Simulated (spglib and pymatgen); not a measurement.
```
CELL_PARAMETERS angstrom
      0.00000     5.12946     5.12946
      5.12946     0.00000     5.12946
      5.12946     5.12946     0.00000
ATOMIC_POSITIONS crystal
  Dy 0.62500 0.12500 0.12500
  Dy 0.12500 0.12500 0.62500
  Dy 0.12500 0.62500 0.12500
  Dy 0.12500 0.12500 0.12500
  Mo 0.12500 0.62500 0.62500
  Mo 0.62500 0.62500 0.12500
  Mo 0.62500 0.12500 0.62500
  Mo 0.62500 0.62500 0.62500
  O  0.71214 0.71214 0.28786
  O  0.96214 0.96214 0.53786
  O  0.28786 0.28786 0.71214
  O  0.53786 0.53786 0.96214
  O  0.28786 0.71214 0.71214
  O  0.53786 0.96214 0.96214
  O  0.71214 0.28786 0.28786
  O  0.96214 0.53786 0.53786
  O  0.71214 0.28786 0.71214
  O  0.96214 0.53786 0.96214
  O  0.28786 0.71214 0.28786
  O  0.53786 0.96214 0.53786
  O  0.25000 0.25000 0.25000
  O  0.00000 0.00000 0.00000
```

Task: Compute the reciprocal basis b1, b2, b3 (a_i·b_j = 2π δ_ij).

Result: rows in 1/Å:
```
-0.6125   0.6125   0.6125
 0.6125  -0.6125   0.6125
 0.6125   0.6125  -0.6125
```

Zone volume 0.9190 Å⁻³.

Task: Reduce the Γ-centred 8×8×8 Monkhorst–Pack mesh by symmetry and time reversal: how many points are left?

Result: 29 of 512.

The structure is the DFT-relaxed one (GGA, GGA+U or r2SCAN) of Materials Project entry mp-1190424. (spglib and pymatgen; tolerance 0.01 Å.)
